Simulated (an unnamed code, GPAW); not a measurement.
## C2 in line between two In chains: relaxation, then transmission at several levels

How well does C2 in line between two In chains conduct once its atoms have relaxed, and how much do cheaper levels lose?

Main program and level: GPAW 26.7.0 and the unnamed code; unnamed-code plane waves; relaxation of the junction with the lead ends held, in the first sound run; inputs show where later runs differ.

## (1) Set-up

The cell holds 14 atoms: 12 In and 2 C. Cell: a = 9.000 Å, b = 9.000 Å, c = 37.781 Å, α = 90.0°, β = 90.0°, γ = 90.0°. Regions: left lead, 6 atoms (6 In); channel, 2 atoms (2 C); right lead, 6 atoms (6 In). Vacuum lies along a and b. The structure is stacked along c, and the current runs across the ab planes.

## (2) Relaxing the atoms

Transmission follows bond lengths closely, so the atoms between the held lead ends are relaxed first, from a slightly shaken start that lets symmetry break.

File input.yaml:

```yaml
crystal:
  lattice:
    - [9.0, 0.0, 0.0]
    - [0.0, 9.0, 0.0]
    - [0.0, 0.0, 37.7814]
  atoms:
    - { symbol: In, position: [0.5, 0.5, 0.0390403744] }
    - { symbol: In, position: [0.5, 0.5, 0.1171211231] }
    - { symbol: In, position: [0.5, 0.5, 0.1952018718] }
    - { symbol: In, position: [0.5, 0.5, 0.2732826205] }
    - { symbol: In, position: [0.5023183992, 0.4967350861, 0.3501139526] }
    - { symbol: In, position: [0.4902500981, 0.4988225595, 0.4304347693] }
    - { symbol: C, position: [0.5001102421, 0.5017061468, 0.4844023024] }
    - { symbol: C, position: [0.4970595138, 0.5088409557, 0.5157138897] }
    - { symbol: In, position: [0.5012451769, 0.5091319361, 0.5704651608] }
    - { symbol: In, position: [0.5003809817, 0.4982937349, 0.6489022586] }
    - { symbol: In, position: [0.5, 0.5, 0.7267173795] }
    - { symbol: In, position: [0.5, 0.5, 0.8047981282] }
    - { symbol: In, position: [0.5, 0.5, 0.8828788769] }
    - { symbol: In, position: [0.5, 0.5, 0.9609596256] }
kpoints:
  mp_grid: { grid: [1, 1, 2] }
hamiltonian:
  xc: pbe
scf:
  occupations: { method: fermi_dirac, width: 0.1 }
relax:
  f_tol: 0.03
  max_steps: 80
  constraints: [{ sites: [0, 1, 2, 3, 10, 11, 12, 13] }]
```

Started as:

```sh
$ dft run input.yaml --threads 4 --pin off --max-ram 8192MiB --backend cpu --events-out ev --progress --plain --runs-dir out
```

Numbers of over 12 decimals in the logs are rounded to 6 here.

Output:

```text
Engine: dft, aarch64-unknown-linux-gnu
Pseudopotentials: kind: paw
Pseudopotential: In, paw, valence charge 13, recommended cutoff 420 eV (normal), In.paw
Pseudopotential: C, paw, valence charge 4, recommended cutoff 420 eV (normal), C.paw
Functional definition: PBE
  parameter kappa = 0.804
  parameter beta = 0.066725
  exchange = pbe_x(kappa = kappa, mu = beta*pi^2/3)
  correlation = pbe_c(beta = beta)
Crystal: 14 atoms, lattice volume = 3060.293 Å³
Basis set: ecut = 420 eV, 59707 PW (Γ), exchange–correlation on 128×128×512 points (8 copies of the dense FFT grid, shifted against one another)
Bands: 99, of which v1, the nominal top of the filled ones, is band 82 counted from 1 (81 counted from 0)
Symmetry: 1 space group operations
Space group: P1 (ITA 1), of the structure as read, at distance tolerance 1.5e-4 Å
k-points: 2
Non-local potential: In, projectors of the file, l = 0: 2, l = 1: 2, l = 2: 2, l = 3: 2
Non-local potential: C, projectors of the file, l = 0: 2, l = 1: 2, l = 2: 1
PAW form: soft (Blöchl's): semilocal exchange-correlation on the pseudo side does not see the compensation charge
PAW one-centre angular grid: In, 590 points (default); XC on 64 Gauss nodes
PAW one-centre angular grid: C, 110 points (default); XC on 64 Gauss nodes
Initial density: superposition of atomic densities (neutral atoms: chi_scale 0, normalization atom), corrected by the library's trained network
Initial wavefunctions: pseudopotential atomic-orbital guess
Functional: x = pbe(κ = 0.804, μ = 0.219515), c = pbe(β = 0.066725)
SCF iter   1: F=—  HF=-67658.428890 eV  |F-HF|=—  |Δ(HF+E_count)|=         —  Δρ=2.20e-3  dr2=6.76e0  ethr=1.77e-3  ⟨swp⟩=6.0  Hψ=711  notcnv=0
preconditioner: auto → LDOS  [metal: Δε(μ)=0.144 eV  Ē_g=13.088 eV  σ=0.100 eV  W_gap=0.34  n_scr=264 (ndim 8)  ℏωp=8.6 eV  f_vac=0.717  D(μ)=23.14/eV (n_scr^D=86)  β→1.0]
SCF iter   2: F=—  HF=-67658.298652 eV  |F-HF|=—  |Δ(HF+E_count)|=   1.30e-1  Δρ=1.80e-3  dr2=2.71e0  ethr=1.77e-3  ⟨swp⟩=3.0  Hψ=254  notcnv=0
SCF iter   3: F=—  HF=-67658.242873 eV  |F-HF|=—  |Δ(HF+E_count)|=   5.58e-2  Δρ=3.85e-4  dr2=1.17e-1  ethr=1.65e-3  ⟨swp⟩=2.5  Hψ=236  notcnv=0
SCF iter   4: F=—  HF=-67658.240037 eV  |F-HF|=—  |Δ(HF+E_count)|=   2.84e-3  Δρ=1.89e-4  dr2=1.02e-2  ethr=7.11e-5  ⟨swp⟩=1.0  Hψ=198  notcnv=0
SCF iter   5: F=—  HF=-67658.240006 eV  |F-HF|=—  |Δ(HF+E_count)|=   3.11e-5  Δρ=9.85e-5  dr2=1.72e-3  ethr=6.25e-6  ⟨swp⟩=2.0  Hψ=223  notcnv=0
SCF iter   6: F=—  HF=-67658.239927 eV  |F-HF|=—  |Δ(HF+E_count)|=   7.88e-5  Δρ=2.80e-5  dr2=1.70e-4  ethr=1.05e-6  ⟨swp⟩=2.0  Hψ=213  notcnv=0
SCF iter   7: F=—  HF=-67658.239927 eV  |F-HF|=—  |Δ(HF+E_count)|=   5.14e-7  Δρ=1.79e-5  dr2=3.59e-5  ethr=1.04e-7  ⟨swp⟩=2.0  Hψ=246  notcnv=0
SCF iter   8: F=-67658.239916 eV  HF=-67658.239924 eV  |F-HF|=8.73e-6  |Δ(HF+E_count)|=   2.99e-6  Δρ=9.36e-6  dr2=1.20e-5  ethr=1.37e-8  ⟨swp⟩=5.0  Hψ=600  notcnv=0
SCF 1 converged in 8 iterations: F = -67658.239916 eV  dr2 = 1.20e-5
  greatest PAW one-centre occupation: 0.983 electrons in one spin orbital (limit 2), on the In atom at site 5 (counted from 0), in its partial waves of l = 2
relax step   1: F+E_penalty+E_count = -67658.23991556 eV  Δ(F+E_penalty+E_count) = +0.000e0 eV  max|allowed force component| = 4.825e0 eV/Å  Δτ_max = 0.0000 Å  (8 SCF iters, dr2 threshold 2.25e-5 eV, accepted)
Initial density: handed on by an earlier stage of this run
Initial wavefunctions: those handed on with the density
iter 1 solved again at ethr=2.20e-4 eV; its pass at ethr=3.10e-3 eV (dr2=3.60e-1 eV) is discarded
SCF iter   1: F=—  HF=-67658.570313 eV  |F-HF|=—  |Δ(HF+E_count)|=         —  Δρ=2.32e-3  dr2=3.64e-1  ethr=2.20e-4  ⟨swp⟩=1.0  Hψ=713  notcnv=0
preconditioner: auto → LDOS  [metal: Δε(μ)=0.010 eV  Ē_g=12.952 eV  σ=0.100 eV  W_gap=0.03  n_scr=264 (ndim 8)  ℏωp=8.6 eV  f_vac=0.715  D(μ)=27.51/eV (n_scr^D=102)  β→1.0]
SCF iter   2: F=—  HF=-67658.535107 eV  |F-HF|=—  |Δ(HF+E_count)|=   3.52e-2  Δρ=1.39e-3  dr2=7.71e-2  ethr=2.20e-4  ⟨swp⟩=2.0  Hψ=396  notcnv=0
SCF iter   3: F=—  HF=-67658.517619 eV  |F-HF|=—  |Δ(HF+E_count)|=   1.75e-2  Δρ=2.54e-4  dr2=3.71e-3  ethr=4.70e-5  ⟨swp⟩=2.0  Hψ=409  notcnv=0
SCF iter   4: F=—  HF=-67658.516910 eV  |F-HF|=—  |Δ(HF+E_count)|=   7.09e-4  Δρ=9.41e-5  dr2=6.30e-4  ethr=2.26e-6  ⟨swp⟩=2.0  Hψ=354  notcnv=0
SCF iter   5: F=—  HF=-67658.516968 eV  |F-HF|=—  |Δ(HF+E_count)|=   5.78e-5  Δρ=4.78e-5  dr2=2.54e-4  ethr=3.84e-7  ⟨swp⟩=2.0  Hψ=364  notcnv=0
SCF iter   6: F=-67658.516947 eV  HF=-67658.516994 eV  |F-HF|=4.71e-5  |Δ(HF+E_count)|=   2.67e-5  Δρ=3.05e-5  dr2=6.73e-5  ethr=6.10e-8  ⟨swp⟩=3.0  Hψ=667  notcnv=0
SCF 2 converged in 6 iterations: F = -67658.516947 eV  dr2 = 6.73e-5
relax step   2: F+E_penalty+E_count = -67658.51694712 eV  Δ(F+E_penalty+E_count) = -2.770e-1 eV  max|allowed force component| = 3.844e-1 eV/Å  Δτ_max = 0.1155 Å  (6 SCF iters, dr2 threshold 1.00e-4 eV, accepted)
iter 1 solved again at ethr=5.08e-5 eV; its pass at ethr=3.10e-3 eV (dr2=8.33e-2 eV) is discarded
SCF iter   1: F=—  HF=-67658.650724 eV  |F-HF|=—  |Δ(HF+E_count)|=         —  Δρ=1.13e-3  dr2=8.28e-2  ethr=5.08e-5  ⟨swp⟩=1.0  Hψ=733  notcnv=0
preconditioner: auto → LDOS  [metal: Δε(μ)=0.058 eV  Ē_g=12.955 eV  σ=0.100 eV  W_gap=0.14  n_scr=264 (ndim 8)  ℏωp=8.6 eV  f_vac=0.714  D(μ)=27.55/eV (n_scr^D=102)  β→1.0]
SCF iter   2: F=—  HF=-67658.646276 eV  |F-HF|=—  |Δ(HF+E_count)|=   4.45e-3  Δρ=8.43e-4  dr2=3.06e-2  ethr=5.05e-5  ⟨swp⟩=2.0  Hψ=395  notcnv=0
SCF iter   3: F=—  HF=-67658.639121 eV  |F-HF|=—  |Δ(HF+E_count)|=   7.16e-3  Δρ=2.09e-4  dr2=3.72e-3  ethr=1.86e-5  ⟨swp⟩=2.0  Hψ=365  notcnv=0
SCF iter   4: F=—  HF=-67658.639181 eV  |F-HF|=—  |Δ(HF+E_count)|=   6.03e-5  Δρ=6.27e-5  dr2=4.68e-4  ethr=2.27e-6  ⟨swp⟩=2.0  Hψ=337  notcnv=0
SCF iter   5: F=—  HF=-67658.639208 eV  |F-HF|=—  |Δ(HF+E_count)|=   2.74e-5  Δρ=2.46e-5  dr2=6.63e-5  ethr=2.85e-7  ⟨swp⟩=2.0  Hψ=245  notcnv=0
SCF iter   6: F=—  HF=-67658.639211 eV  |F-HF|=—  |Δ(HF+E_count)|=   2.40e-6  Δρ=1.10e-5  dr2=1.20e-5  ethr=4.04e-8  ⟨swp⟩=2.0  Hψ=366  notcnv=0
SCF iter   7: F=-67658.639209 eV  HF=-67658.639211 eV  |F-HF|=1.61e-6  |Δ(HF+E_count)|=   2.10e-7  Δρ=5.42e-6  dr2=3.28e-6  ethr=5.63e-9  ⟨swp⟩=5.0  Hψ=608  notcnv=0
SCF 3 converged in 7 iterations: F = -67658.639209 eV  dr2 = 3.28e-6
  greatest PAW one-centre occupation: 0.983 electrons in one spin orbital (limit 2), on the In atom at site 8 (counted from 0), in its partial waves of l = 2
relax step   3: F+E_penalty+E_count = -67658.63920922 eV  Δ(F+E_penalty+E_count) = -1.223e-1 eV  max|allowed force component| = 4.868e-1 eV/Å  Δτ_max = 0.1950 Å  (7 SCF iters, dr2 threshold 9.24e-6 eV, accepted)
[... from here on, the SCF cycles and remarks between the steps are left out ...]
relax step   4: F+E_penalty+E_count = -67658.84230313 eV  Δ(F+E_penalty+E_count) = -2.031e-1 eV  max|allowed force component| = 7.245e-1 eV/Å  Δτ_max = 0.1990 Å  (7 SCF iters, dr2 threshold 1.48e-5 eV, accepted)
relax step   5: F+E_penalty+E_count = -67659.04886366 eV  Δ(F+E_penalty+E_count) = -2.066e-1 eV  max|allowed force component| = 7.290e-1 eV/Å  Δτ_max = 0.1950 Å  (6 SCF iters, dr2 threshold 1.00e-4 eV, accepted)
relax step   6: F+E_penalty+E_count = -67659.18284826 eV  Δ(F+E_penalty+E_count) = -1.340e-1 eV  max|allowed force component| = 1.673e-1 eV/Å  Δτ_max = 0.1950 Å  (6 SCF iters, dr2 threshold 1.00e-4 eV, accepted)
relax step   7: F+E_penalty+E_count = -67659.21864368 eV  Δ(F+E_penalty+E_count) = -3.580e-2 eV  max|allowed force component| = 6.547e-2 eV/Å  Δτ_max = 0.2000 Å  (8 SCF iters, dr2 threshold 1.75e-6 eV, accepted)
relax step   8: F+E_penalty+E_count = -67659.22065829 eV  Δ(F+E_penalty+E_count) = -2.015e-3 eV  max|allowed force component| = 1.189e-2 eV/Å  Δτ_max = 0.0626 Å  (9 SCF iters, accepted)
relax step   9: F+E_penalty+E_count = -67659.22164195 eV  Δ(F+E_penalty+E_count) = -9.837e-4 eV  max|allowed force component| = 1.016e-2 eV/Å  Δτ_max = 0.0680 Å  (9 SCF iters, accepted)
relax step  10: F+E_penalty+E_count = -67659.22194785 eV  Δ(F+E_penalty+E_count) = -3.059e-4 eV  max|allowed force component| = 6.117e-3 eV/Å  Δτ_max = 0.0397 Å  (8 SCF iters, accepted)
SCF iter   1: F=—  HF=-67659.234205 eV  |F-HF|=—  |Δ(HF+E_count)|=         —  Δρ=1.27e-3  dr2=3.78e-2  ethr=2.02e-4  ⟨swp⟩=4.0  Hψ=442  notcnv=0
preconditioner: auto → LDOS  [metal: Δε(μ)=0.134 eV  Ē_g=12.849 eV  σ=0.100 eV  W_gap=0.30  n_scr=264 (ndim 8)  ℏωp=8.6 eV  f_vac=0.712  D(μ)=25.37/eV (n_scr^D=102)  β→1.0]
SCF iter   2: F=—  HF=-67659.229958 eV  |F-HF|=—  |Δ(HF+E_count)|=   4.25e-3  Δρ=7.19e-4  dr2=2.38e-2  ethr=2.30e-5  ⟨swp⟩=3.0  Hψ=417  notcnv=0
SCF iter   3: F=—  HF=-67659.221812 eV  |F-HF|=—  |Δ(HF+E_count)|=   8.15e-3  Δρ=1.05e-4  dr2=4.90e-4  ethr=1.45e-5  ⟨swp⟩=2.0  Hψ=338  notcnv=0
SCF iter   4: F=—  HF=-67659.221792 eV  |F-HF|=—  |Δ(HF+E_count)|=   1.92e-5  Δρ=4.24e-5  dr2=8.16e-5  ethr=2.99e-7  ⟨swp⟩=3.0  Hψ=380  notcnv=0
SCF iter   5: F=—  HF=-67659.222163 eV  |F-HF|=—  |Δ(HF+E_count)|=   3.70e-4  Δρ=1.19e-5  dr2=7.55e-6  ethr=4.98e-8  ⟨swp⟩=3.0  Hψ=337  notcnv=0
SCF iter   6: F=—  HF=-67659.222164 eV  |F-HF|=—  |Δ(HF+E_count)|=   1.30e-6  Δρ=6.18e-6  dr2=2.69e-6  ethr=4.61e-9  ⟨swp⟩=3.0  Hψ=372  notcnv=0
SCF iter   7: F=—  HF=-67659.222164 eV  |F-HF|=—  |Δ(HF+E_count)|=   1.83e-7  Δρ=1.98e-6  dr2=4.57e-7  ethr=1.64e-9  ⟨swp⟩=2.0  Hψ=336  notcnv=0
SCF iter   8: F=-67659.222164 eV  HF=-67659.222164 eV  |F-HF|=4.86e-8  |Δ(HF+E_count)|=   5.84e-8  Δρ=8.61e-7  dr2=8.61e-8  ethr=6.10e-11  ⟨swp⟩=5.5  Hψ=626  notcnv=0
SCF 11 converged in 8 iterations: F = -67659.222164 eV  dr2 = 8.61e-8
relax step  11: F+E_penalty+E_count = -67659.22216423 eV  Δ(F+E_penalty+E_count) = -2.164e-4 eV  max|allowed force component| = 5.094e-3 eV/Å  Δτ_max = 0.0507 Å  (8 SCF iters, accepted)
SCF converged after 8 iterations
Free energy (F): -67659.222164 eV
Harris-Foulkes:  -67659.222164 eV  (|F-HF|=4.86e-8)
Internal energy: -67658.432661 eV  (E = F + TS)
E sigma→0 (E₀):  -67658.827413 eV
Entropy (-TS):   -0.789503 eV (-56.393 meV/atom)
Fermi energy:    -1.920233 eV
--- Per-component energies (eV) ---
  E_band       = -2277.134983
  E_kinetic    = 3043.068887
  E_local      = -33816.067432  (includes V_loc(G=0)·N_el)
  E_nonlocal   = 4443.259255
  E_hartree    = 14457.317352
  E_xc         = -2668.586963
  E_vxc        = -1288.881450  (∫ρ·V_xc dr)
  E_paw        = -50006.389596  (= ΣΔE_a)
  E_vpaw       = -3573.146999  (= ΣTr[D̂ρ^β])
  E_aug_tail   = 0.000322  (compensation charges beyond the density's cutoff)
  E_ewald      = -3111.034487
  E_smearing   = -0.789503  (= −TS)
  E_closure    = 0.000000  (closes the sum)
  Σ components = -67659.222164   (vs F -67659.222164, Δ=0.00e0)
--- Forces (eV/Å), atoms counted from 1 ---
  atom   1  In    -0.01369833    -0.00685834     0.05259224
  atom   2  In    -0.00494244     0.00303880     0.13694671
  atom   3  In     0.04124857    -0.00690556     0.01282300
  atom   4  In    -0.03501875     0.00366506     0.14405698
  atom   5  In    -0.00283354    -0.00196117    -0.00509375
  atom   6  In    -0.00042133    -0.00015290     0.00006842
  atom   7  C      0.00245918    -0.00041169    -0.00013125
  atom   8  C     -0.00242951    -0.00268910    -0.00102874
  atom   9  In     0.00293153     0.00324523     0.00145480
  atom  10  In    -0.00024362     0.00009699     0.00317737
  atom  11  In     0.01380850     0.03381648    -0.14284483
  atom  12  In    -0.01228721    -0.03997664    -0.01257745
  atom  13  In    -0.00071912     0.00571404    -0.13698912
  atom  14  In     0.01215707     0.00934734    -0.05239250
  max |Σ_I F_I| component: 6.19e-5 eV/Å
--- Relaxed structure (11 steps of the walk, 11 accepted, 0 SCFs on fresh bases) ---
  F+E_penalty+E_count = -67659.22216423 eV   max|allowed force component| = 5.094e-3 eV/Å
  atoms:
    - { symbol: In, position: [0.5, 0.5, 0.0390403744] }
    - { symbol: In, position: [0.5, 0.5, 0.1171211231] }
    - { symbol: In, position: [0.5, 0.5, 0.195202] }
    - { symbol: In, position: [0.5, 0.5, 0.2732826205] }
    - { symbol: In, position: [0.616918, 0.473526, 0.351056] }
    - { symbol: In, position: [0.458157, 0.504403, 0.426701] }
    - { symbol: C, position: [0.508458, 0.492663, 0.483519] }
    - { symbol: C, position: [0.506289, 0.490579, 0.516583] }
    - { symbol: In, position: [0.521710, 0.537870, 0.573475] }
    - { symbol: In, position: [0.468732, 0.384337, 0.648972] }
    - { symbol: In, position: [0.5, 0.5, 0.726717] }
    - { symbol: In, position: [0.5, 0.5, 0.8047981282] }
    - { symbol: In, position: [0.5, 0.5, 0.8828788769] }
    - { symbol: In, position: [0.5, 0.5, 0.9609596256] }
```

It took 100 s on 4 threads of Arm Neoverse V1, shared host; peak memory 3.6 GiB.

The steps of the relaxation:

| step | energy less that of the first step (eV) | largest force component (eV/Å) |
| --- | --- | --- |
| 1 | 0.0000 | 4.8249 |
| 2 | -0.2770 | 0.3844 |
| 3 | -0.3993 | 0.4868 |
| 4 | -0.6024 | 0.7245 |
| 5 | -0.8089 | 0.7290 |
| 6 | -0.9429 | 0.1673 |
| 7 | -0.9787 | 0.0655 |
| 8 | -0.9807 | 0.0119 |
| 9 | -0.9817 | 0.0102 |
| 10 | -0.9820 | 0.0061 |
| 11 | -0.9822 | 0.0051 |

The atoms that moved most (Å):

| atom | dx | dy | dz | length |
| --- | --- | --- | --- | --- |
| In10 | -0.285 | -1.026 | 0.003 | 1.064 |
| In5 | 1.031 | -0.209 | 0.036 | 1.053 |
| In9 | 0.184 | 0.259 | 0.114 | 0.337 |
| In6 | -0.289 | 0.050 | -0.141 | 0.325 |
| C8 | 0.083 | -0.164 | 0.033 | 0.187 |
| C7 | 0.075 | -0.081 | -0.033 | 0.116 |

This step gave:

- free energy: -67659.2222 eV
- smearing term TS: 0.7895 eV
- symmetry operations: 1

The relaxation lowered the energy of the cell by 0.982 eV.

[end of part 1 of 4]

[Logs are printed without paths, hosts, clocks, repeated set-up lines and the standing remarks that a program may print on its own settings, such as how far it seeks lower states.]

[Hosts, paths, dates, database ids (printed as entryN), source tags and the programs' standing remarks are cut or masked in the printed files.]
